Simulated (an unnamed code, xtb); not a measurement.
PBE against PBE0 for Al2(mu-Cl)2H4, multiplicity 1. Each level is taken at its own relaxed geometries (xtb for GFN2-xTB; the unnamed code for the rest; where no basis is named, def2-TZVP; correlated levels with the program's default frozen cores; DFT functionals carry a dispersion term only where D3 is named).

The structure compared is the lowest at PBE0 among those that both levels reach and that pass the checks made (modes over 15 cm⁻¹, clear bonding, no singlet with degenerate open orbitals and, where defined, T1 under 0.022 for singlets or 0.03 for open shells and <S²> within 0.1 of the pure value). Its geometry at PBE0:

```xyz
8

Al     1.6118    -0.0753    -0.0817
Al    -1.6118     0.0753     0.0817
Cl     0.0799     1.6352     0.0685
H      2.3777    -0.1696     1.2894
H      2.2394    -0.0461    -1.5242
Cl    -0.0798    -1.6353    -0.0670
H     -2.2408     0.0463     1.5236
H     -2.3763     0.1695    -1.2902
```
Charge 0, spin multiplicity 1.

```csv
quantity,GFN2-xTB,PBE,PBE0,MP2,PBE − PBE0
mean Al–H bond (Å),1.540,1.583,1.573,1.566,+0.010
mean Cl–Al bond (Å),2.194,2.320,2.301,2.307,+0.019
highest mode (cm⁻¹),1830,1932,1984,2040,-53
harmonic zero-point energy (kcal/mol),18.75,19.54,20.15,20.70,-0.61
```

The ab initio and DFT runs are restricted. MP2 started from a stationary point reached with PBE/def2-TZVP. Only some starts were tried; other isomers or loose complexes may lie lower. Modes are matched by rank, not by symmetry. 

PBE0 is itself an approximate functional, so these are differences between two approximations. Differences are taken before rounding.
Bonds are judged by distance (1.2 times the sum of covalent radii, 1.32 for bridging hydrogen, 1.5 where pieces are held stiffly; atoms across a flat four-ring of two O, N, S or halogen bridges, and doubly bridged s-block atoms, are not joined).
